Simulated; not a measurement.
Computed with PBE0-D4/def2-TZVP. No frequencies were computed at this level.

Input for the program:
```yaml
crystal:
  periodic: [false, false, false]
  atoms:
    - { symbol: O, position_ang: [1.254732, -0.040454, 0.070979] }
    - { symbol: Si, position_ang: [-0.347752, -0.242923, -0.016186] }
    - { symbol: Cl, position_ang: [-1.292002, 1.482628, 0.45315] }
    - { symbol: H, position_ang: [1.724818, 0.692153, -0.321062] }
    - { symbol: H, position_ang: [-0.764275, -0.600907, -1.365997] }
    - { symbol: H, position_ang: [-0.588854, -1.249577, 0.998145] }
basis:
  gaussian: { orbitals: def2-tzvp }
hamiltonian:
  xc: pbe0
  dispersion: d4
relax:
  max_steps: 150
```

Output:

```
Functional definition: PBE0
819 factors; their error is unknown
mean field evaluation 1: about -22486.3562 eV, gradient 5.2e1 eV
mean field evaluation 2: about -22478.5270 eV, gradient 8.3e1 eV
mean field evaluation 4: about -22490.5617 eV, gradient 2.0e0 eV
mean field evaluation 8: about -22490.5686 eV, gradient 4.3e-2 eV
mean field evaluation 16: about -22490.6440 eV, gradient 5.1e-5 eV
mean field -22490.64400433 eV, -826.5159224530 hartree, gradient 5.1e-5 eV, S^2 0.000000; 0 other end points of the search recorded, 0 dependent functions left out
reference -22490.64403075 eV, -826.5159234241 hartree; 21, 21 occupied and 102, 102 virtual orbitals, 819 factors
relax step   1: F+E_penalty+E_count = -22490.73396604 eV  Δ(F+E_penalty+E_count) = +0.000e0 eV  max|allowed force component| = 6.228e-1 eV/Å  Δτ_max = 0.0000 Å  (25 SCF iters, accepted)
these checks for a lower state are left out or cut short: starts, cluster_reference, orbital_swaps, neighbouring_geometries, increment
819 factors; their error is unknown
mean field -22490.68867473 eV, -826.5175640599 hartree, gradient 8.0e-6 eV, S^2 0.000000; 0 other end points of the search recorded, 0 dependent functions left out
reference -22490.68870130 eV, -826.5175650366 hartree; 21, 21 occupied and 102, 102 virtual orbitals, 819 factors
relax step   2: F+E_penalty+E_count = -22490.77816885 eV  Δ(F+E_penalty+E_count) = -4.420e-2 eV  max|allowed force component| = 2.466e-1 eV/Å  Δτ_max = 0.0457 Å  (29 SCF iters, accepted)
these checks for a lower state are left out or cut short: starts, cluster_reference, orbital_swaps, neighbouring_geometries, increment
819 factors; their error is unknown
mean field -22490.69321320 eV, -826.5177308459 hartree, gradient 7.9e-6 eV, S^2 0.000000; 0 other end points of the search recorded, 0 dependent functions left out
reference -22490.69323978 eV, -826.5177318224 hartree; 21, 21 occupied and 102, 102 virtual orbitals, 819 factors
relax step   3: F+E_penalty+E_count = -22490.78282167 eV  Δ(F+E_penalty+E_count) = -4.653e-3 eV  max|allowed force component| = 1.691e-1 eV/Å  Δτ_max = 0.0208 Å  (29 SCF iters, accepted)
these checks for a lower state are left out or cut short: starts, cluster_reference, orbital_swaps, neighbouring_geometries, increment
819 factors; their error is unknown
mean field evaluation 32: about -22490.6047 eV, gradient 2.8e0 eV
mean field -22490.69820185 eV, -826.5179141752 hartree, gradient 8.3e-6 eV, S^2 0.000000; 0 other end points of the search recorded, 0 dependent functions left out
reference -22490.69822837 eV, -826.5179151497 hartree; 21, 21 occupied and 102, 102 virtual orbitals, 819 factors
relax step   4: F+E_penalty+E_count = -22490.78779966 eV  Δ(F+E_penalty+E_count) = -4.978e-3 eV  max|allowed force component| = 1.625e-1 eV/Å  Δτ_max = 0.0492 Å  (28 SCF iters, accepted)
these checks for a lower state are left out or cut short: starts, cluster_reference, orbital_swaps, neighbouring_geometries, increment
819 factors; their error is unknown
mean field -22490.69930112 eV, -826.5179545725 hartree, gradient 8.2e-6 eV, S^2 0.000000; 0 other end points of the search recorded, 0 dependent functions left out
reference -22490.69932765 eV, -826.5179555474 hartree; 21, 21 occupied and 102, 102 virtual orbitals, 819 factors
relax step   5: F+E_penalty+E_count = -22490.78891815 eV  Δ(F+E_penalty+E_count) = -1.118e-3 eV  max|allowed force component| = 3.335e-2 eV/Å  Δτ_max = 0.0176 Å  (29 SCF iters, accepted)
these checks for a lower state are left out or cut short: starts, cluster_reference, orbital_swaps, neighbouring_geometries, increment
819 factors; their error is unknown
mean field -22490.69960911 eV, -826.5179658909 hartree, gradient 8.2e-6 eV, S^2 0.000000; 0 other end points of the search recorded, 0 dependent functions left out
reference -22490.69963564 eV, -826.5179668661 hartree; 21, 21 occupied and 102, 102 virtual orbitals, 819 factors
relax step   6: F+E_penalty+E_count = -22490.78920034 eV  Δ(F+E_penalty+E_count) = -2.822e-4 eV  max|allowed force component| = 1.322e-2 eV/Å  Δτ_max = 0.0129 Å  (29 SCF iters, accepted)
these checks for a lower state are left out or cut short: starts, cluster_reference, orbital_swaps, neighbouring_geometries, increment
819 factors; their error is unknown
mean field -22490.69971048 eV, -826.5179696164 hartree, gradient 8.2e-6 eV, S^2 0.000000; 0 other end points of the search recorded, 0 dependent functions left out
reference -22490.69973702 eV, -826.5179705918 hartree; 21, 21 occupied and 102, 102 virtual orbitals, 819 factors
relax step   7: F+E_penalty+E_count = -22490.78927437 eV  Δ(F+E_penalty+E_count) = -7.403e-5 eV  max|allowed force component| = 1.452e-2 eV/Å  Δτ_max = 0.0105 Å  (29 SCF iters, accepted)
these checks for a lower state are left out or cut short: starts, cluster_reference, orbital_swaps, neighbouring_geometries, increment
819 factors; their error is unknown
mean field evaluation 64: about -22490.6997 eV, gradient 2.5e-3 eV
mean field -22490.69972399 eV, -826.5179701127 hartree, gradient 8.2e-6 eV, S^2 0.000000; 0 other end points of the search recorded, 0 dependent functions left out
reference -22490.69975053 eV, -826.5179710881 hartree; 21, 21 occupied and 102, 102 virtual orbitals, 819 factors
relax step   8: F+E_penalty+E_count = -22490.78928951 eV  Δ(F+E_penalty+E_count) = -1.514e-5 eV  max|allowed force component| = 1.441e-3 eV/Å  Δτ_max = 0.0035 Å  (30 SCF iters, accepted)
819 factors; their error is unknown
mean field -22490.69972399 eV, -826.5179701127 hartree, gradient 4.3e-5 eV, S^2 0.000000; 1 other end points of the search recorded, 0 dependent functions left out
reference -22490.69975053 eV, -826.5179710881 hartree; 21, 21 occupied and 102, 102 virtual orbitals, 819 factors
Total energy: -22490.78931605 eV, -826.5212625602 hartree
Atom 0 at     1.301098    -0.006234     0.132311 Å, force     0.001339     0.001441    -0.000197 eV/Å
Atom 1 at    -0.311449    -0.229927     0.009785 Å, force    -0.001057    -0.000686    -0.001259 eV/Å
Atom 2 at    -1.342677     1.484034     0.481995 Å, force     0.000495    -0.000578     0.000144 eV/Å
Atom 3 at     1.717557     0.650364    -0.428205 Å, force    -0.001203    -0.001356     0.000828 eV/Å
Atom 4 at    -0.720706    -0.583825    -1.368806 Å, force     0.000144     0.000324     0.000671 eV/Å
Atom 5 at    -0.657156    -1.273492     0.991949 Å, force     0.000283     0.000854    -0.000187 eV/Å
Dipole moment:     0.163908    -0.018400    -0.254531 e Å
```

Cost: very roughly 50 core-seconds.
